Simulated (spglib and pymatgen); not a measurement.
CsMnF3 in P6₃/mmc

```cif
data_Cs6F18Mn6
_chemical_formula_sum 'Cs6 Mn6 F18'
_space_group_name_H-M_alt 'P63/mmc'
_space_group_IT_number 194
_space_group_name_Hall '-P 6c 2c'
_cell_length_a 6.21868
_cell_length_b 6.21868
_cell_length_c 15.07914
_cell_angle_alpha 90.000
_cell_angle_beta 90.000
_cell_angle_gamma 120.000
loop_
_atom_site_label
_atom_site_type_symbol
_atom_site_symmetry_multiplicity
_atom_site_Wyckoff_symbol
_atom_site_fract_x
_atom_site_fract_y
_atom_site_fract_z
_atom_site_occupancy
Cs1 Cs 2 b 0.00000 0.00000 0.25000 1
Cs2 Cs 4 f 0.33333 0.66667 0.09725 1
Mn1 Mn 2 a 0.00000 0.00000 0.00000 1
Mn2 Mn 4 f 0.66667 0.33333 0.15162 1
F1 F 12 k 0.33082 0.16541 0.07919 1
F2 F 6 h 0.52187 0.04373 0.25000 1
```

Question: Do the factor-group analysis of the Γ-point phonons.

Answer: Point group 6/mmm, 30 atoms in the primitive cell, 90 modes. Γ = 5A1g + 2A2g + 6B1g + B2g + 6E1g + 8E2g + A1u + 7A2u + 2B1u + 6B2u + 9E1u + 7E2u. Acoustic: A2u + E1u. IR active: 6A2u + 8E1u. Raman active: 5A1g + 6E1g + 8E2g. Silent: 2A2g + 6B1g + B2g + A1u + 2B1u + 6B2u + 7E2u. (Labels as in phonopy's character tables, standard setting.)

The structure is the DFT-relaxed one (GGA, GGA+U or r2SCAN) of Materials Project entry mp-558702. (spglib and pymatgen; tolerance 0.01 Å.)
